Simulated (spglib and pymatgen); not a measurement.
Film: Dy(SiPd)2, I4/mmm (No. 139), a = b = 4.1291 Å, c = 9.9261 Å, α = β = γ = 90.00°.

Substrate: ZnO, P6₃mc (No. 186), a = b = 3.2373 Å, c = 5.2221 Å, α = β = 90.00°, γ = 120.00°; face (001).

Task: Find a small coincidence cell for low-index faces of Dy(SiPd)2 on ZnO (001), and its misfit.

Result: This is not unique; one that fits is lattice matching after Zur and McGill, cells up to 250 Å², about 3 % in length and 1 % in angle, strain as put on the film; geometry alone, chemistry at the interface ignored.

| film face | film meshes | substrate meshes | area (Å²) | side 1 (Å) | side 2 (Å) | angle (°) | strain 1 (%) | strain 2 (%) |
|---|---|---|---|---|---|---|---|---|
| (001) | 14 | 27 | 245.1 | 11.67 | 21.23 | 81.5 | -0.1 | +2.8 |
| (100) | 4 | 18 | 163.4 | 9.71 | 16.82 | 90.0 | -2.2 | +1.8 |
| (110) | 8 | 26 | 236.0 | 11.67 | 20.22 | 90.0 | -0.1 | +1.8 |
| (101) | none | – | – | – | – | – | – | – |

ZnO: Structure: Materials Project mp-2133, relaxed with DFT.

Coordinates from mp-3301 of the Materials Project (computed, not measured). Analysis: spglib and pymatgen, 0.01 Å.
